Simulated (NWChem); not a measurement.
System: C2H7NSi; SMILES N(/C)=C/[SiH3]

```xyz
11

C     -0.7512    -1.7131     0.0000
N      0.6582    -1.3583     0.0000
C      0.9872    -0.1181     0.0000
Si    -0.1824     1.4081     0.0000
H     -1.2787    -1.3124    -0.8961
H     -0.8718    -2.8140     0.0000
H     -1.2787    -1.3124     0.8961
H      2.0814     0.0916     0.0000
H     -1.0706     1.3950    -1.2170
H     -1.0706     1.3950     1.2170
H      0.6442     2.6625     0.0000
```
Atoms are numbered in this order, from 1.

This is a stationary point of PBE-D3(BJ)/def2-SVP (NWChem), point group Cs. 

Is it a minimum? If not, what does it relax to?

No. It has an imaginary frequency of 170i cm⁻¹. Following that mode (on a finer grid) lowers the energy by 1.6 kcal/mol and ends, with real frequencies alone, at point group Cs:
```xyz
11

C     -0.7693    -1.7162     0.0945
N      0.6170    -1.3273     0.1627
C      0.9396    -0.0891     0.0852
Si    -0.2033     1.4506    -0.1226
H     -1.5013    -0.8778    -0.0266
H     -0.9065    -2.4255    -0.7497
H     -1.0336    -2.2819     1.0135
H      2.0306     0.1293     0.1460
H     -0.9950     1.3947    -1.4028
H     -1.1701     1.5923     1.0237
H      0.6869     2.6610    -0.1570
```
